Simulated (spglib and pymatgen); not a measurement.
```cif
data_As8K8Pt4
_chemical_formula_sum 'K8 As8 Pt4'
_space_group_name_H-M_alt 'Cmcm'
_space_group_IT_number 63
_space_group_name_Hall '-C 2c 2'
_cell_length_a 6.44669
_cell_length_b 14.31101
_cell_length_c 6.12474
_cell_angle_alpha 90.000
_cell_angle_beta 90.000
_cell_angle_gamma 90.000
loop_
_atom_site_label
_atom_site_type_symbol
_atom_site_symmetry_multiplicity
_atom_site_Wyckoff_symbol
_atom_site_fract_x
_atom_site_fract_y
_atom_site_fract_z
_atom_site_occupancy
K1 K 4 c 0.00000 0.41949 0.25000 1
K2 K 4 c 0.00000 0.20296 0.75000 1
As1 As 8 g 0.18838 0.11047 0.25000 1
Pt1 Pt 4 a 0.00000 0.00000 0.00000 1
```

Task: Do the factor-group analysis of the Γ-point phonons.

Result: Point group mmm, 10 atoms in the primitive cell, 30 modes. Γ = 4Ag + 4B1g + B2g + 3B3g + 2Au + 5B1u + 6B2u + 5B3u. Acoustic: B1u + B2u + B3u. IR active: 4B1u + 5B2u + 4B3u. Raman active: 4Ag + 4B1g + B2g + 3B3g. Silent: 2Au. (Labels as in phonopy's character tables, standard setting.)

Task: Can this crystal be polar, piezoelectric or chiral, and how many independent tensor components has it?

Result: 
| Quantity | Result |
|---|---|
| Point group | mmm |
| Centre of inversion | yes |
| Chiral (Sohncke) group | no |
| Spontaneous polarisation | forbidden |
| Dielectric tensor | 3 independent; non-zero ε11, ε22, ε33 |
| Piezoelectric tensor | all zero |
| Elastic tensor | 9 independent; non-zero C11, C12, C13, C22, C23, C33, C44, C55, C66 |

(Cartesian frame: a along x, b in the xy plane; Voigt indices.)

Structure: Materials Project mp-1079513, relaxed with DFT. Analysis: spglib and pymatgen, 0.01 Å.
